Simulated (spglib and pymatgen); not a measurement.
Ca$_{2}$MnO$_{4}$: a form to analyse

Space group I4₁/acd, origin choice 1 (No. 142); a = 5.165 Å, b = 5.165 Å, c = 24.197 Å, α = 90.00°, β = 90.00°, γ = 90.00°

```csv
atom,site,symmetry,x,y,z
Ca,16d,2..,0.0000,0.0000,0.1758
Mn,8a,-4..,0.0000,0.0000,0.0000
O,16d,2..,0.0000,0.0000,0.0804
O,16f,..2,0.2072,0.2072,0.2500
```

Q: Treat the ions as point charges Ca +2, Mn +4, O -2: what are the Madelung potentials and the lattice sum per formula unit?

A: Ewald energy -232.19 eV per Ca2MnO4 (-22403 kJ/mol). Potentials: Ca (16d) -21.36 V, Mn (8a) -46.26 V, O (16d) 21.78 V, O (16f) 26.69 V (zero of potential: the cell average). This is the point-charge term alone, without repulsion, polarisation or covalency.

Coordinates from mp-19050 of the Materials Project (computed, not measured). Analysis: spglib and pymatgen, 0.01 Å.
